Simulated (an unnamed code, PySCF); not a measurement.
Complex: CH5NSe (SMILES C[Se]N) (first 8 atoms) with CH4 (SMILES C); geometry from B3LYP-D3(BJ)/def2-TZVP, rigid monomers moved along the line of their centres of mass till N3···H13 is 3.21 Å.
(charge 0, multiplicity 1):
```xyz
13

C     -1.515    -0.576    -0.869
Se    -1.016    -0.373     1.025
N      0.717    -1.039     1.047
H     -1.487    -1.624    -1.156
H     -2.534    -0.201    -0.962
H     -0.853     0.015    -1.499
H      0.741    -2.011     0.764
H      1.327    -0.496     0.448
C      0.150     0.011     4.999
H     -0.109     1.044     4.770
H      0.703    -0.026     5.937
H     -0.764    -0.576     5.093
H      0.758    -0.396     4.192
```

Counterpoise-corrected where a basis set is named; no monomer relaxation. Rows marked so take none.

Rows in 3-21G, 6-31G* carry no dispersion term and start afresh at each structure (6-31G* with six Cartesian d functions); the Pople sets are all-electron and without relativity.

Codes used: unnamed code (Gaussian basis) for Hartree–Fock, density functionals and correlated methods; PySCF for 3-21G rows, 6-31G* rows. Each number belongs to the level named beside it.

Problem. One of these levels gives 0.07 kcal/mol for the interaction energy. Name it.
A) B3LYP/3-21G (no counterpoise)
B) r2SCAN/def2-TZVPPD
C) HF/6-31G*

Solution. C, HF/6-31G*. The others give -0.49 (r2SCAN/def2-TZVPPD), -1.11 (B3LYP/3-21G (no counterpoise))

The unnamed code is a quantum-chemistry and plane-wave program.
